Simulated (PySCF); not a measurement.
In(OH)2(NH2) (H4InNO2), SMILES [OH][In]([NH2])[OH]. Geometry optimised at B3LYP-D3(BJ)/def2-SVP. The def2 effective core potentials stand for the cores of In; spin–orbit coupling is left out. Other conformers were not sampled.

Computed with B3LYP-D3(BJ)/def2-SVP run with PySCF.

Harmonic wavenumbers (cm⁻¹): 110, 128, 138, 186, 239, 285, 478, 580, 604, 622, 784, 821, 842, 1530, 3502, 3599, 3819, 3823. Rotational constants (GHz): 5.033, 4.424, 2.365; symmetry number 1.

**Question.** Work out the zero-point energy and the ideal-gas rigid-rotor harmonic-oscillator thermochemistry at 298.15 K and 1 atm.

**Answer.** ZPE = ½ Σ hcν = ½ × 22089 cm⁻¹ = 132.12 kJ/mol. H − E(el) = 153.93 kJ/mol. Entropy in J/(mol K): translation 172.41, rotation 109.68, vibration 72.43, total 354.53. G − E(el) = 48.23 kJ/mol. Cp = 106.28 J/(mol K). Modes under 150 cm⁻¹ make the vibrational entropy uncertain.
